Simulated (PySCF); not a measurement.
Gas-phase reaction: 2 CH3Cl + C2H4 = CH2Cl2 + C3H8

Method: PySCF energies (xtb for GFN2) plus ideal-gas RRHO corrections (1 bar). 'Table' is the NASA 1993 thermochemical table (part measured, part estimated). † marks an energy on the PBE0/def2-TZVP geometry and frequencies; other levels use their own. CCSD(T) freezes the core. All species are closed-shell singlets. B3LYP is the form with VWN-RPA correlation. CCSD(T) isn't extrapolated to the basis-set limit.

Levels: a) CCSD(T)/def2-TZVPP†; b) B3LYP/def2-TZVP†; c) GFN2-xTB.

Question: Order the levels by the distance of their ΔH°(298 K) from the table for this reaction, closest first.

Answer: a (+2 kJ), b (+19 kJ), c (-41 kJ)

The table gives -89 kJ. The order holds for this reaction alone, and for the 1993 entries, some of which have been revised since.
